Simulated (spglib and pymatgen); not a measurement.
# Rb$_{3}$CuO$_{2}$: a form to analyse

```yaml
crystal:
  lattice:
    - [6.72785, 0.00000, 0.00000]
    - [0.00000, 9.67276, 0.00000]
    - [-3.51705, 0.00000, 8.72701]
  atoms:
    - { symbol: Rb, position: [0.24588, 0.96570, 0.50483] }
    - { symbol: Rb, position: [0.75412, 0.03430, 0.49517] }
    - { symbol: Rb, position: [0.75412, 0.46570, 0.99517] }
    - { symbol: Rb, position: [0.24588, 0.53430, 0.00483] }
    - { symbol: Rb, position: [0.26273, 0.52432, 0.62504] }
    - { symbol: Rb, position: [0.73727, 0.47568, 0.37496] }
    - { symbol: Rb, position: [0.73727, 0.02432, 0.87496] }
    - { symbol: Rb, position: [0.26273, 0.97568, 0.12504] }
    - { symbol: Rb, position: [0.75866, 0.79114, 0.18724] }
    - { symbol: Rb, position: [0.24134, 0.20886, 0.81276] }
    - { symbol: Rb, position: [0.24134, 0.29114, 0.31276] }
    - { symbol: Rb, position: [0.75866, 0.70886, 0.68724] }
    - { symbol: Cu, position: [0.29143, 0.82090, 0.82753] }
    - { symbol: Cu, position: [0.70857, 0.17910, 0.17247] }
    - { symbol: Cu, position: [0.70857, 0.32090, 0.67247] }
    - { symbol: Cu, position: [0.29143, 0.67910, 0.32753] }
    - { symbol: O, position: [0.50823, 0.80110, 0.37879] }
    - { symbol: O, position: [0.49177, 0.19890, 0.62121] }
    - { symbol: O, position: [0.49177, 0.30110, 0.12121] }
    - { symbol: O, position: [0.50823, 0.69890, 0.87879] }
    - { symbol: O, position: [0.93093, 0.43872, 0.72222] }
    - { symbol: O, position: [0.06907, 0.56128, 0.27778] }
    - { symbol: O, position: [0.06907, 0.93872, 0.77778] }
    - { symbol: O, position: [0.93093, 0.06128, 0.22222] }
```

Task: Give the reciprocal lattice vectors (with 2π) and the volume of the Brillouin zone.

Result: rows in 1/Å:
```
0.9339  0.0000  0.3764
0.0000  0.6496  0.0000
0.0000  0.0000  0.7200
```

Zone volume 0.4368 Å⁻³.

Task: Reduce the Γ-centred 6×4×4 Monkhorst–Pack mesh by symmetry and time reversal: how many points are left?

Result: 42 of 96.

Structure: Materials Project mp-28568, relaxed with DFT. Worked out with spglib and pymatgen to 0.01 Å.
